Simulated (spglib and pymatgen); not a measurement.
**NbCo3: one structure**

NbCo3: hexagonal, a = 4.7196 Å, b = 4.7196 Å, c = 15.4718 Å, α = 90.00°, β = 90.00°, γ = 120.00°.

Compute d for (2 0 -1) and (132) and their interplanar angle.

d(2 0 -1) = 2.026 Å, d(132) = 1.122 Å, angle between normals 48.6°; both lie in the zone [3 -5 6].

Give the spacings of the planes (0 3 -2) and (321) and the angle between them.

d(0 3 -2) = 1.342 Å, d(321) = 0.936 Å, angle between normals 38.8°; both lie in the zone [7 -6 -9].

Compute d for (230) and (3 -2 1) and their interplanar angle.

d(230) = 0.938 Å, d(3 -2 1) = 1.537 Å, angle between normals 77.5°; both lie in the zone [3 -2 -13].

The structure is the DFT-relaxed one (GGA, GGA+U or r2SCAN) of Materials Project entry mp-570557. (spglib and pymatgen; tolerance 0.01 Å.)
